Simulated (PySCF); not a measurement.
Gas-phase reaction: SnF4 ⇌ SnF3 + F

Method: PySCF energies plus ideal-gas RRHO corrections (1 bar). † marks an energy on the PBE0/def2-TZVP geometry and frequencies. CCSD(T) freezes the core. Open shells (unrestricted): SnF3 (multiplicity 2), F (multiplicity 2, electronic degeneracy 6); the rest are closed-shell singlets. Spin-orbit splitting is ignored; it lowers the true energy and changes the entropy of F. B3LYP is the form with VWN-RPA correlation. Sn: scalar-relativistic def2 core potential, no spin-orbit coupling. SnF3: computed as isolated molecules; such fragments, hydroxides, amides, oligomers or adducts are transient or little studied in the gas. CCSD(T) isn't extrapolated to the basis-set limit; its ΔH°(298 K) is 417.5 kJ in def2-SVP and 443.9 kJ in def2-TZVPP. The harmonic model lacks anharmonicity and excited electronic states, which grow with temperature; levels with a mode under 35 cm⁻¹ are left out.

ΔH° and ΔS° at 298 K: B3LYP/def2-TZVP† 418 kJ, 152 J/K; CCSD(T)/def2-SVP† 417 kJ, 152 J/K; HF/def2-TZVP† 296 kJ, 152 J/K; M06-2X/def2-TZVP† 443 kJ, 152 J/K; PBE/def2-TZVP† 438 kJ, 152 J/K.

Q: With the heat capacities included, give log10 K (1 bar) at 1200, 1400, 1600, 1800, 2000 K from B3LYP/def2-TZVP†, CCSD(T)/def2-SVP†, HF/def2-TZVP†, M06-2X/def2-TZVP†, PBE/def2-TZVP†.

A: 
| T (K) | B3LYP/def2-TZVP† | CCSD(T)/def2-SVP† | HF/def2-TZVP† | M06-2X/def2-TZVP† | PBE/def2-TZVP† |
|---|---|---|---|---|---|
| 1200 | -10.3 | -10.2 | -5.0 | -11.4 | -11.1 |
| 1400 | -7.7 | -7.7 | -3.1 | -8.6 | -8.4 |
| 1600 | -5.7 | -5.7 | -1.8 | -6.6 | -6.4 |
| 1800 | -4.2 | -4.2 | -0.7 | -5.0 | -4.8 |
| 2000 | -3.0 | -3.0 | 0.1 | -3.7 | -3.6 |
